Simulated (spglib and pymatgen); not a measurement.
Space group Pnma (No. 62); a = 6.9350 Å, b = 9.4292 Å, c = 6.3700 Å, α = β = γ = 90.00°

```json
[
 {"atom": "Tm", "site": "8d", "symmetry": "1", "x": "0.1775", "y": "0.0615", "z": "0.1824"},
 {"atom": "Tm", "site": "4c", "symmetry": ".m.", "x": "0.0270", "y": "0.2500", "z": "0.6302"},
 {"atom": "Pt", "site": "4c", "symmetry": ".m.", "x": "0.3878", "y": "0.2500", "z": "0.4525"}
]
```

**Question.** How many optical modes are there at Γ, of which symmetry, and which show in IR and Raman spectra?

**Answer.** Point group mmm, 16 atoms in the primitive cell, 48 modes. Γ = 7Ag + 5B1g + 7B2g + 5B3g + 5Au + 7B1u + 5B2u + 7B3u. Acoustic: B1u + B2u + B3u. IR active: 6B1u + 4B2u + 6B3u. Raman active: 7Ag + 5B1g + 7B2g + 5B3g. Silent: 5Au. (Labels as in phonopy's character tables, standard setting.)

Structure: Materials Project mp-1189442, relaxed with DFT. Worked out with spglib and pymatgen to 0.01 Å.
